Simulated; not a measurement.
# Photoemission of amorphous SiCO

Wanted: XPS lines and valence band of amorphous SiCO, from a random start taken through short hot and cool dynamics.

Calculated with an electronic-structure code; DFT, LDA, plane-wave PAW, default files, scalar-relativistic.

Report form: the programs' logs are mostly left out.

## 1. The structure

The cell holds 42 atoms: 14 Si, 14 O and 14 C. Its edges and angles: a = 8.400 Å, b = 8.400 Å, c = 8.400 Å, α = 90.0°, β = 90.0°, γ = 90.0°. How the cell was made: glass; density 2.2 g/cm³; hottest run set to 3500 K; random start, relaxed, three short dynamics runs, relaxed.

## 2. Relaxation

Random starting positions are first pushed apart, with loose settings.

Input file input.yaml:

```yaml
crystal:
  lattice:
    - [8.400328157, 0.0, 0.0]
    - [0.0, 8.400328157, 0.0]
    - [0.0, 0.0, 8.400328157]
  atoms:
    - { symbol: Si, position: [0.5381643515, 0.3432708698, 0.3690672398] }
    - { symbol: Si, position: [0.3744967656, 0.9874449902, 0.6327562726] }
    - { symbol: Si, position: [0.6743239305, 0.3299634554, 0.6799176612] }
    - { symbol: Si, position: [0.1229723749, 0.051729232, 0.8501913468] }
    - { symbol: Si, position: [0.7852109593, 0.048083487, 0.2074392662] }
    - { symbol: Si, position: [0.1222823988, 0.1863363187, 0.4972679127] }
    - { symbol: Si, position: [0.7594665768, 0.5398572043, 0.1068800786] }
    - { symbol: Si, position: [0.8869644908, 0.4541357016, 0.5392471125] }
[... 30 atom lines left out ...]
    - { symbol: C, position: [0.1834717959, 0.7263611843, 0.4804130699] }
    - { symbol: C, position: [0.4068181151, 0.1719382064, 0.1149877032] }
    - { symbol: C, position: [0.1214584125, 0.6404453152, 0.3150130803] }
    - { symbol: C, position: [0.0615139868, 0.7635604687, 0.6743645363] }
kpoints:
  mp_grid: { grid: [1, 1, 1] }
scf:
  occupations: { method: fermi_dirac, width: 0.1 }
  n_extra_bands: 27
hamiltonian:
  xc: lda
  pseudopotentials: { kind: paw }
output:
  forces: true
basis:
  ecutwfc: 320
relax:
  f_tol: 0.2
  max_steps: 25
```

Run with:

```console
dft run input.yaml --threads 8 --pin off --max-ram 40960MiB --backend cuda --events-out ev --progress --plain --runs-dir out
```

The job ended after 9.3 s (1 × NVIDIA GB200 with 8 threads of Arm Neoverse V2, shared host; peak memory 1 GiB).

The run stopped before the relaxation met all its tests.

The program's message: “Error: geometry relaxation did not converge after 25 steps: max|allowed force component| = 8.43e-1 eV/Å (threshold 2.0e-1). Raise `relax.max_steps` over both its present limit and 25, loosen `relax.f_ …”

## 3. Dynamics at 3500 K

A short run with the thermostat set to 3500 K, starting from rest and too brief to equilibrate, lets the random network rearrange; the cutoff and mesh are cut down, since only a plausible structure is wanted. It starts from the last accepted geometry of the run before, which hadn't met its force target.

Input file input.yaml:

```yaml
crystal:
  lattice:
    - [8.400328157, 0.0, 0.0]
    - [0.0, 8.400328157, 0.0]
    - [0.0, 0.0, 8.400328157]
  atoms:
    - { symbol: Si, position: [0.49274016, 0.33143396, 0.27890934] }
    - { symbol: Si, position: [0.48393193, 0.92283871, 0.47993875] }
    - { symbol: Si, position: [0.64665033, 0.47533476, 0.67328894] }
    - { symbol: Si, position: [0.23464202, 0.06823007, 0.79851392] }
    - { symbol: Si, position: [0.85901644, -0.08453836, 0.28800208] }
    - { symbol: Si, position: [0.13325491, 0.09161892, 0.5244413] }
    - { symbol: Si, position: [0.70977453, 0.49499114, 0.06027586] }
    - { symbol: Si, position: [0.94938839, 0.53116461, 0.51169501] }
[... 30 atom lines left out ...]
    - { symbol: C, position: [0.18833371, 0.672196, 0.45368097] }
    - { symbol: C, position: [0.37442168, 0.26440991, 0.11271881] }
    - { symbol: C, position: [0.18020856, 0.61969639, 0.3101361] }
    - { symbol: C, position: [0.11454267, 0.66575506, 0.60116759] }
kpoints:
  mp_grid: { grid: [1, 1, 1] }
scf:
  occupations: { method: fermi_dirac, width: 0.1 }
  n_extra_bands: 27
hamiltonian:
  xc: lda
  pseudopotentials: { kind: paw }
output:
  forces: true
basis:
  ecutwfc: 320
md:
  timestep: 1.5
  n_steps: 150
  ensemble: nvt_langevin
  temperature: 3500
  seed: 2
```

Elapsed: 28 s, on 1 × NVIDIA GB200 with 8 threads; peak memory 1 GiB.

Rows from the run:

```csv
time (fs),T (K),potential (meV/atom)
0.0,0,0.0
15.0,832,33.2
30.0,932,103.5
45.0,1046,149.2
60.0,1530,209.6
75.0,1864,186.8
90.0,1714,277.3
105.0,2092,274.2
120.0,2649,287.6
135.0,2086,366.9
150.0,2534,274.3
165.0,3200,268.5
180.0,2871,374.0
195.0,2373,390.3
210.0,3324,341.1
225.0,3067,406.9
```

Mean square displacement at the end: Si 0.50 Å², O 0.65 Å², C 0.53 Å².

The pair distribution g(r) has structure finer than the step of the table below, so its rows give means over 0.25 Å, whole bins alone (the curve runs from 0.0368 to 5.84 Å). Peaks (Å: height): Si–Si 2.242: 1.63, 2.389: 2.73, 3.418: 1.61, 5.329: 1.82; Si–O 1.580: 4.26, 3.271: 1.76, 3.712: 1.87, 5.035: 1.36; Si–C 1.801: 2.90, 2.021: 2.80, 4.226: 1.31, 4.373: 1.39; O–O 2.168: 2.09, 2.389: 1.86, 2.756: 2.15, 4.079: 1.92; O–C 1.286: 7.17, 2.315: 1.30, 3.050: 1.80.

From the last frames. The pair distribution g(r) by r; means over each step:

| r (Å) | Si–Si | Si–O | Si–C | O–O | O–C |
| --- | --- | --- | --- | --- | --- |
| 0.75 | 0 | 0 | 0 | 0 | 0 |
| 1.00 | 0 | 0 | 0 | 0 | 0.149 |
| 1.25 | 0 | 0.0121 | 0 | 0 | 4.11 |
| 1.50 | 0 | 1.94 | 0.380 | 0 | 1.78 |
| 1.75 | 0 | 2.35 | 2.28 | 0 | 0 |
| 2.00 | 0.0525 | 0.628 | 2.43 | 0.203 | 0.0210 |
| 2.25 | 1.29 | 0.203 | 1.06 | 1.27 | 0.653 |
| 2.50 | 1.21 | 0.579 | 0.786 | 1.04 | 0.605 |
| 2.75 | 0.909 | 0.597 | 0.726 | 1.55 | 1.37 |
| 3.00 | 0.956 | 1.01 | 0.953 | 0.978 | 1.55 |
| 3.25 | 1.11 | 1.40 | 0.727 | 0.644 | 1.23 |
| 3.50 | 1.24 | 1.01 | 0.861 | 0.980 | 1.10 |
| 3.75 | 0.557 | 1.44 | 0.830 | 0.608 | 1.39 |
| 4.00 | 0.811 | 1.12 | 1.07 | 1.36 | 0.941 |
| 4.25 | 1.12 | 0.897 | 1.18 | 1.08 | 0.971 |
| 4.50 | 1.20 | 0.899 | 1.04 | 0.918 | 0.812 |
| 4.75 | 0.683 | 0.913 | 1.09 | 0.944 | 0.851 |
| 5.00 | 0.881 | 1.15 | 0.929 | 1.00 | 0.966 |
| 5.25 | 1.14 | 0.891 | 0.917 | 0.974 | 0.904 |
| 5.50 | 0.923 | 1.06 | 1.01 | 0.795 | 1.05 |

Beyond half the shortest lattice vector, 4.2 Å, g(r) counts periodic images.

Numbers from this step:

| Item | Value |
| --- | --- |
| free energy | -19652.5059 eV |
| energy at zero smearing | -19652.3688 eV |
| smearing term TS | 0.2743 eV |
| Fermi energy | 5.116 eV |
| gap by band count | 0.2887 eV |
| symmetry operations | 1 |

## 4. Dynamics at 1925 K

A short run with the thermostat set to 1925 K, starting from rest and too brief to equilibrate, lets it settle further; the cutoff and mesh are cut down, since only a plausible structure is wanted.

Input file input.yaml:

```yaml
crystal:
  lattice:
    - [8.400328157, 0.0, 0.0]
    - [0.0, 8.400328157, 0.0]
    - [0.0, 0.0, 8.400328157]
  atoms:
    - { symbol: Si, position: [0.4035427904, 0.3700729184, 0.2834276372] }
    - { symbol: Si, position: [0.4474888427, 0.9749287508, 0.4531677055] }
    - { symbol: Si, position: [0.6366621869, 0.4619480263, 0.6998576888] }
    - { symbol: Si, position: [0.2060146131, 0.0746993395, 0.8574806341] }
    - { symbol: Si, position: [0.9032848771, -0.1341285498, 0.2260454207] }
    - { symbol: Si, position: [0.1050354814, 0.0693571653, 0.5252079337] }
    - { symbol: Si, position: [0.6356552477, 0.593273777, 0.0311511839] }
    - { symbol: Si, position: [0.9619190857, 0.4605182576, 0.5714896008] }
[... 30 atom lines left out ...]
    - { symbol: C, position: [0.1575168648, 0.6076400207, 0.4314394701] }
    - { symbol: C, position: [0.3089987978, 0.2903631777, 0.1452861056] }
    - { symbol: C, position: [0.1979043285, 0.5913636642, 0.2817875025] }
    - { symbol: C, position: [0.1157124029, 0.6154451304, 0.5923801522] }
kpoints:
  mp_grid: { grid: [1, 1, 1] }
scf:
  occupations: { method: fermi_dirac, width: 0.1 }
  n_extra_bands: 27
hamiltonian:
  xc: lda
  pseudopotentials: { kind: paw }
output:
  forces: true
basis:
  ecutwfc: 320
md:
  timestep: 1.5
  n_steps: 120
  ensemble: nvt_langevin
  temperature: 1925
  seed: 2
```

The job ended after 23 s (1 × NVIDIA GB200 with 8 threads; peak memory 1 GiB; 46 s of CPU time).

Rows from the run:

```
time (fs)  T (K)  potential (meV/atom)
      0.0      0                   0.0
     12.0   1628                -197.0
     24.0   1506                -167.9
     36.0   1867                -201.2
     48.0   1683                -167.9
     60.0   1797                -152.1
     72.0   2010                -180.6
     84.0   1877                -197.9
     96.0   2245                -223.9
    108.0   1959                -222.9
    120.0   1842                -206.8
    132.0   1706                -191.7
    144.0   1829                -202.9
    156.0   2039                -249.7
    168.0   2131                -255.3
    180.0   1714                -224.3
```

Mean square displacement at the end: Si 0.44 Å², O 0.70 Å², C 0.99 Å².

From the last frames. Table of pair distribution g(r) by r; read off at these points:

| r (Å) | Si–Si | Si–O | Si–C | O–O | O–C |
| --- | --- | --- | --- | --- | --- |
| 0.04 | 0 | 0 | 0 | 0 | 0 |
| 0.26 | 0 | 0 | 0 | 0 | 0 |
| 0.48 | 0 | 0 | 0 | 0 | 0 |
| 0.70 | 0 | 0 | 0 | 0 | 0 |
| 0.99 | 0 | 0 | 0 | 0 | 0 |
| 1.21 | 0 | 0 | 0 | 0 | 3.06 |
| 1.43 | 0 | 0 | 0 | 0 | 1.99 |
| 1.65 | 0 | 6.58 | 0.449 | 0 | 0 |
| 1.87 | 0 | 0 | 3.96 | 0 | 0 |
| 2.09 | 0.746 | 0 | 1.68 | 0 | 0 |
| 2.39 | 0.717 | 0 | 0.0717 | 1.15 | 0.430 |
| 2.46 | 1.75 | 0.135 | 0.135 | 0.540 | 0.540 |
| 2.61 | 0.962 | 0.842 | 0.721 | 1.08 | 0.661 |
| 2.83 | 0.613 | 1.28 | 1.02 | 1.43 | 1.74 |
| 2.98 | 2.22 | 1.11 | 1.20 | 1.20 | 1.75 |
| 3.05 | 0.616 | 0.484 | 1.01 | 0.792 | 2.24 |
| 3.20 | 1.44 | 0.921 | 0.681 | 0.961 | 1.64 |
| 3.27 | 1.38 | 0.612 | 0.689 | 1.53 | 1.11 |
| 3.49 | 1.14 | 0.839 | 1.44 | 1.41 | 0.772 |
| 3.79 | 1.54 | 1.29 | 1.14 | 1.89 | 0.800 |
| 4.01 | 0.510 | 1.25 | 0.995 | 0.663 | 0.842 |
| 4.23 | 0.779 | 1.24 | 1.28 | 1.15 | 1.60 |
| 4.45 | 1.08 | 0.662 | 0.807 | 0.290 | 0.786 |
| 4.67 | 0.827 | 1.16 | 0.864 | 1.05 | 0.902 |
| 4.89 | 1.37 | 0.754 | 0.822 | 0.891 | 0.463 |
| 5.18 | 0.823 | 0.777 | 1.11 | 1.37 | 1.20 |
| 5.40 | 1.43 | 1.11 | 1.05 | 0.729 | 1.28 |
| 5.62 | 1.09 | 0.919 | 1.15 | 0.570 | 0.945 |
| 5.84 | 0.599 | 0.911 | 0.959 | 1.41 | 1.13 |

Beyond half the shortest lattice vector, 4.2 Å, g(r) counts periodic images.

This step gave:

| Property | Result |
| --- | --- |
| free energy | -19661.9277 eV |
| energy at zero smearing | -19661.7912 eV |
| smearing term TS | 0.2731 eV |
| Fermi energy | 5.157 eV |
| gap by band count | 0.2179 eV |

## 5. Dynamics at 300 K

A short run with the thermostat set to 300 K, starting from rest and too brief to equilibrate, lets it settle further; the cutoff and mesh are cut down, since only a plausible structure is wanted.

Input file input.yaml:

```yaml
crystal:
  lattice:
    - [8.400328157, 0.0, 0.0]
    - [0.0, 8.400328157, 0.0]
    - [0.0, 0.0, 8.400328157]
  atoms:
    - { symbol: Si, position: [0.3670473426, 0.3713992748, 0.2341981481] }
    - { symbol: Si, position: [0.4076528444, 0.9790994707, 0.4344625109] }
    - { symbol: Si, position: [0.6516224422, 0.3121260127, 0.7001107905] }
    - { symbol: Si, position: [0.1745247762, 0.0802595294, 0.7760911592] }
    - { symbol: Si, position: [0.8281096436, -0.0507661762, 0.2575255125] }
    - { symbol: Si, position: [0.0517057902, 0.084883403, 0.5226803829] }
    - { symbol: Si, position: [0.6165501293, 0.5375133644, 0.0426231353] }
    - { symbol: Si, position: [0.9367107346, 0.4704486065, 0.5615984687] }
[... 30 atom lines left out ...]
    - { symbol: C, position: [0.2064329552, 0.4826877949, 0.5148290411] }
    - { symbol: C, position: [0.2926233119, 0.2444028476, 0.0834480634] }
    - { symbol: C, position: [0.2493550712, 0.3645587322, 0.4323674508] }
    - { symbol: C, position: [0.1351565042, 0.5879572816, 0.6142392339] }
kpoints:
  mp_grid: { grid: [1, 1, 1] }
scf:
  occupations: { method: fermi_dirac, width: 0.1 }
  n_extra_bands: 27
hamiltonian:
  xc: lda
  pseudopotentials: { kind: paw }
output:
  forces: true
basis:
  ecutwfc: 320
md:
  timestep: 1.5
  n_steps: 80
  ensemble: nvt_langevin
  temperature: 300
  seed: 2
```

Wall time 14 s (1 × NVIDIA GB200 with 8 threads); peak memory 1 GiB.

The trajectory, sampled:

```csv
time (fs),T (K),potential (meV/atom)
0.0,0,0.0
9.0,732,-97.1
15.0,1069,-147.3
24.0,969,-152.1
33.0,773,-139.8
39.0,902,-159.8
48.0,836,-164.9
57.0,727,-161.9
63.0,664,-161.2
72.0,592,-163.2
81.0,590,-177.0
87.0,674,-187.1
96.0,630,-189.1
105.0,575,-193.3
111.0,509,-190.2
120.0,523,-197.4
```

Mean square displacement at the end: Si 0.16 Å², O 0.13 Å², C 0.16 Å².

From the last frames. The pair distribution g(r) by r; read off at these points:

| r (Å) | Si–Si | Si–O | Si–C | O–O | O–C |
| --- | --- | --- | --- | --- | --- |
| 0.04 | 0 | 0 | 0 | 0 | 0 |
| 0.26 | 0 | 0 | 0 | 0 | 0 |
| 0.48 | 0 | 0 | 0 | 0 | 0 |
| 0.70 | 0 | 0 | 0 | 0 | 0 |
| 0.99 | 0 | 0 | 0 | 0 | 0 |
| 1.21 | 0 | 0 | 0 | 0 | 4.17 |
| 1.43 | 0 | 0 | 0 | 0 | 2.19 |
| 1.65 | 0 | 7.78 | 0.299 | 0 | 0 |
| 1.87 | 0 | 0 | 4.08 | 0 | 0 |
| 2.09 | 0 | 0 | 1.49 | 0.746 | 0 |
| 2.39 | 4.45 | 0 | 0 | 0 | 1.08 |
| 2.61 | 0.842 | 0.240 | 0.601 | 0.962 | 0.661 |
| 2.83 | 0.715 | 1.33 | 0.920 | 1.43 | 2.10 |
| 2.98 | 1.85 | 1.34 | 0.924 | 0.739 | 1.71 |
| 3.05 | 1.32 | 0.396 | 0.660 | 0.704 | 0.792 |
| 3.27 | 1.15 | 0.956 | 0.765 | 0.918 | 1.07 |
| 3.34 | 2.05 | 0.768 | 0.220 | 1.32 | 1.46 |
| 3.49 | 1.21 | 1.28 | 0.571 | 0.806 | 1.88 |
| 3.79 | 2.23 | 0.914 | 1.31 | 1.54 | 0.628 |
| 4.01 | 0.357 | 1.43 | 1.94 | 1.43 | 1.53 |
| 4.23 | 0.917 | 0.504 | 0.985 | 1.33 | 1.21 |
| 4.45 | 0.414 | 1.12 | 1.82 | 0.745 | 0.849 |
| 4.52 | 1.96 | 0.821 | 1.40 | 0.401 | 0.661 |
| 4.67 | 1.09 | 1.20 | 0.582 | 0.338 | 0.921 |
| 4.89 | 1.03 | 0.839 | 0.857 | 0.891 | 0.908 |
| 5.18 | 1.37 | 0.930 | 0.945 | 1.01 | 1.07 |
| 5.40 | 1.04 | 1.14 | 1.25 | 1.18 | 1.22 |
| 5.62 | 0.880 | 0.984 | 0.803 | 0.570 | 1.14 |
| 5.84 | 0.288 | 0.887 | 1.01 | 0.743 | 1.27 |

Beyond half the shortest lattice vector, 4.2 Å, g(r) counts periodic images.

This step gave:

```
free energy             : -19670.2175 eV
energy at zero smearing : -19670.1533 eV
smearing term TS        : 0.1282 eV
Fermi energy            : 4.969 eV
gap by band count       : 0.4818 eV
```

## 6. Relaxing the atoms

The quenched cell is relaxed to a local minimum.

Input file input.yaml:

```yaml
crystal:
  lattice:
    - [8.400328157, 0.0, 0.0]
    - [0.0, 8.400328157, 0.0]
    - [0.0, 0.0, 8.400328157]
  atoms:
    - { symbol: Si, position: [0.3784795055, 0.3492685009, 0.2445592627] }
    - { symbol: Si, position: [0.4222113472, 0.9572402148, 0.3988781634] }
    - { symbol: Si, position: [0.6675632053, 0.330300241, 0.7330071062] }
    - { symbol: Si, position: [0.1693963564, 0.0942111624, 0.7472976264] }
    - { symbol: Si, position: [0.8077698098, -0.0951678835, 0.2440057451] }
    - { symbol: Si, position: [0.0632056618, 0.0647740268, 0.4867939442] }
    - { symbol: Si, position: [0.5803092559, 0.5067419606, 0.0235700355] }
    - { symbol: Si, position: [0.9190120537, 0.4835388375, 0.5609901224] }
[... 30 atom lines left out ...]
    - { symbol: C, position: [0.2157347574, 0.5120068659, 0.4982612262] }
    - { symbol: C, position: [0.275263166, 0.2408441516, 0.0800833546] }
    - { symbol: C, position: [0.2354768963, 0.4010327511, 0.400645767] }
    - { symbol: C, position: [0.1099002539, 0.5957872291, 0.5956296281] }
kpoints:
  mp_grid: { grid: [2, 2, 2] }
scf:
  occupations: { method: fermi_dirac, width: 0.03 }
  n_extra_bands: 29
hamiltonian:
  xc: lda
  pseudopotentials: { kind: paw }
output:
  forces: true
relax:
  f_tol: 0.05
  max_steps: 60
```

The job ended after 15 s (1 × NVIDIA GB200 with 8 threads; peak memory 1.2 GiB).

Step by step:

```csv
step,energy less that of the first step (eV),largest force component (eV/Å)
1,0.0000,3.3716
3,-2.6702,2.0947
5,-3.2622,0.7983
7,-3.4414,0.5570
9,-3.6227,1.7126
11,-4.3804,2.1651
13,-5.0830,0.8321
15,-5.2212,0.4656
17,-5.2890,0.1259
19,-5.2946,0.0804
21,-5.2990,0.0686
23,-5.3026,0.0608
25,-5.3091,0.1314
27,-5.3105,0.1015
29,-5.3201,0.1590
31,-5.3232,0.0541
32,-5.3240,0.0292
```

The atoms that moved most (Å):

```csv
atom,dx,dy,dz,length
O21,-0.119,-0.558,-1.563,1.664
C41,-0.308,0.534,-0.700,0.933
Si3,-0.366,0.840,-0.057,0.918
Si9,0.566,-0.660,0.172,0.886
C30,0.386,-0.509,-0.594,0.873
O15,-0.322,0.543,-0.313,0.705
O20,0.386,-0.502,0.273,0.690
C39,-0.354,0.296,-0.509,0.687
```

Numbers from this step:

```yaml
free_energy: -19679.3383 eV
energy_at_zero_smearing: -19679.3271 eV
smearing_term_ts: 0.02243 eV
fermi_energy: 4.628 eV
gap_by_band_count: 0.07646 eV
```

The relaxation ends 127 meV an atom lower, with a largest force component of 0.029 eV/Å.

(Continued in part 2 of 3.)

[Logs are printed without paths, hosts, clocks, repeated set-up lines and the standing remarks that a program may print on its own settings, such as how far it seeks lower states.]

[Hosts, paths, dates, database ids (printed as entryN), source tags and the programs' standing remarks are cut or masked in the printed files.]

[Maps of the electrostatic potential energy from the program leave out the sawtooth potential of an applied field or a dipole correction, so their vacuum need not be flat; work functions include it.]
